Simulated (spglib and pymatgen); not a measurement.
Simulated powder pattern, Cu Kα, λ = 1.54184 Å (kinematic, ideal powder, no thermal factors, no anomalous dispersion; the 14 strongest lines at most, above 1 %, up to 2θ = 90°):

```
2θ (°)  I/Imax (%)
------  ----------
18.83          7.9
30.74          100
38.20           20
42.34           44
46.72          4.3
53.23           21
58.33           33
64.46           12
70.26           18
77.44          7.1
80.19          6.2
81.76          2.1
89.81           10
```

Problem. Pick the candidate that matches the pattern.
A. SrGaGe, P-6m2 (No. 187), a = b = 4.2694 Å, c = 4.7117 Å, α = β = 90.00°, γ = 120.00°
B. Sr2(GaAu2)3, R-3c, hexagonal axes (No. 167), a = b = 8.5631 Å, c = 22.3592 Å, α = β = 90.00°, γ = 120.00°
C. SrCuGe, P-6m2 (No. 187), a = b = 4.1541 Å, c = 4.6702 Å, α = β = 90.00°, γ = 120.00°
D. Sr3GeO, Pnma (No. 62), a = 7.1658 Å, b = 10.1255 Å, c = 7.1391 Å, α = β = γ = 90.00°

Solution. A, SrGaGe, P-6m2 (No. 187), a = b = 4.2694 Å, c = 4.7117 Å, α = β = 90.00°, γ = 120.00°

Other candidates: SrCuGe, DFT-relaxed, Materials Project mp-1218273; Sr2(GaAu2)3, DFT-relaxed, Materials Project mp-1191197; Sr3GeO, DFT-relaxed, Materials Project mp-30950.

Structure: Materials Project mp-1218272, relaxed with DFT. Analysis: spglib and pymatgen, 0.01 Å.
